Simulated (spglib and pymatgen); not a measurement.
An unreduced description of a crystal follows.

```yaml
crystal:
  lattice:
    - [-2.83531, -8.79169, 23.61973]
    - [-3.01496, -12.44861, 22.23699]
    - [0.43942, -10.89892, 23.22848]
  atoms:
    - { symbol: Cd, position: [0.59487, 0.88996, 0.43159] }
    - { symbol: Cd, position: [0.10271, 0.88996, 0.43159] }
    - { symbol: Ga, position: [0.57982, 0.22329, 0.76492] }
    - { symbol: Ga, position: [0.11775, 0.55663, 0.09826] }
    - { symbol: In, position: [0.07961, 0.22329, 0.76492] }
    - { symbol: In, position: [0.61796, 0.55663, 0.09826] }
    - { symbol: S, position: [0.71253, 0.55663, 0.09826] }
    - { symbol: S, position: [0.98504, 0.22329, 0.76492] }
    - { symbol: S, position: [0.23959, 0.22329, 0.76492] }
    - { symbol: S, position: [0.94987, 0.55663, 0.09826] }
    - { symbol: S, position: [0.20507, 0.55663, 0.09826] }
    - { symbol: S, position: [0.49250, 0.22329, 0.76492] }
    - { symbol: S, position: [0.45798, 0.55663, 0.09826] }
    - { symbol: S, position: [0.74770, 0.22329, 0.76492] }
```

What is the symmetry of this crystal? Give space group, standard cell and sites.

Trigonal, point group -3m, Pearson symbol hP14; the primitive cell holds 14 atoms. Sites, in one of the equivalent choices of origin:

Space group P-3m1 (No. 164); a = b = 3.9137 Å, c = 25.3619 Å, α = β = 90.00°, γ = 120.00°

```csv
atom,site,symmetry,x,y,z
Cd,2c,3m.,0.0000,0.0000,0.2461
In,2d,3m.,0.6667,0.3333,0.3975
Ga,2d,3m.,0.3333,0.6667,0.1023
S,2d,3m.,0.3333,0.6667,0.4425
S,2d,3m.,0.6667,0.3333,0.3029
S,2d,3m.,0.6667,0.3333,0.0656
S,2d,3m.,0.3333,0.6667,0.1896
```

The structure is the DFT-relaxed one (GGA, GGA+U or r2SCAN) of Materials Project entry mp-630773. Analysis: spglib and pymatgen, 0.01 Å.
